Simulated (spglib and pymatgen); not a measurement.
Space group P4/mmm (No. 123); a = b = 4.179 Å, c = 12.075 Å, α = β = γ = 90.00°

| atom | site | symmetry | x | y | z |
|---|---|---|---|---|---|
| Eu | 2h | 4mm | 0.5000 | 0.5000 | 0.1717 |
| Nb | 1a | 4/mmm | 0.0000 | 0.0000 | 0.0000 |
| Nb | 2g | 4mm | 0.0000 | 0.0000 | 0.3358 |
| Nb | 2e | mmm. | 0.0000 | 0.5000 | 0.5000 |
| O | 4i | 2mm. | 0.0000 | 0.5000 | 0.3204 |
| O | 2g | 4mm | 0.0000 | 0.0000 | 0.1620 |
| O | 2f | mmm. | 0.0000 | 0.5000 | 0.0000 |
| O | 1d | 4/mmm | 0.5000 | 0.5000 | 0.5000 |

The cell is strained by -2 % along [100]; perpendicular directions and fractional coordinates are kept.

Q: Give the symmetry of the changed crystal and its independent sites.

A: Orthorhombic, point group mmm (order 8, from 16), Pearson symbol oP16. Geometry alone; nothing is said of energy. Sites in one of the equivalent settings:

Space group Pmmm (No. 47); a = 4.096 Å, b = 4.179 Å, c = 12.075 Å, α = β = γ = 90.00°

```json
[
 {"atom": "Eu", "site": "2t", "symmetry": "mm2", "x": "0.5000", "y": "0.5000", "z": "0.1717"},
 {"atom": "Nb", "site": "1a", "symmetry": "mmm", "x": "0.0000", "y": "0.0000", "z": "0.0000"},
 {"atom": "Nb", "site": "2q", "symmetry": "mm2", "x": "0.0000", "y": "0.0000", "z": "0.3358"},
 {"atom": "Nb", "site": "1g", "symmetry": "mmm", "x": "0.0000", "y": "0.5000", "z": "0.5000"},
 {"atom": "Nb", "site": "1d", "symmetry": "mmm", "x": "0.5000", "y": "0.0000", "z": "0.5000"},
 {"atom": "O", "site": "2r", "symmetry": "mm2", "x": "0.0000", "y": "0.5000", "z": "0.3204"},
 {"atom": "O", "site": "2s", "symmetry": "mm2", "x": "0.5000", "y": "0.0000", "z": "0.3204"},
 {"atom": "O", "site": "2q", "symmetry": "mm2", "x": "0.0000", "y": "0.0000", "z": "0.1620"},
 {"atom": "O", "site": "1e", "symmetry": "mmm", "x": "0.0000", "y": "0.5000", "z": "0.0000"},
 {"atom": "O", "site": "1b", "symmetry": "mmm", "x": "0.5000", "y": "0.0000", "z": "0.0000"},
 {"atom": "O", "site": "1h", "symmetry": "mmm", "x": "0.5000", "y": "0.5000", "z": "0.5000"}
]
```

The structure is the DFT-relaxed one (GGA, GGA+U or r2SCAN) of Materials Project entry mp-1213102. By spglib and pymatgen, symprec 0.01 Å.
